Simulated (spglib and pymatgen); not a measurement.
Film: Tb3Ge3Ir2, Cmcm (No. 63), a = 4.3121 Å, b = 10.4839 Å, c = 14.3049 Å, α = β = γ = 90.00°.

Substrate: SrTiO3, Pm-3m (No. 221), a = b = c = 3.9127 Å, α = β = γ = 90.00°; face (110).

**Question.** How well do low-index faces of Tb3Ge3Ir2 match SrTiO3 (110)? Give a small common cell within about 3 % in length and 1 % in angle.

**Answer.** This is not unique; one that fits is lattice matching after Zur and McGill, cells up to 250 Å², about 3 % in length and 1 % in angle, strain as put on the film; geometry alone, chemistry at the interface ignored.

| film face | film meshes | substrate meshes | area (Å²) | side 1 (Å) | side 2 (Å) | angle (°) | strain 1 (%) | strain 2 (%) |
|---|---|---|---|---|---|---|---|---|
| (100) | none | – | – | – | – | – | – | – |
| (010) | none | – | – | – | – | – | – | – |
| (001) | 7 | 7 | 151.6 | 5.53 | 27.39 | 90.0 | -2.4 | -1.9 |
| (110) | 3 | 11 | 238.2 | 5.53 | 43.04 | 90.0 | -2.4 | +0.3 |

SrTiO3: Structure: Materials Project mp-5229, relaxed with DFT.

Coordinates from mp-1188472 of the Materials Project (computed, not measured). Worked out with spglib and pymatgen to 0.01 Å.
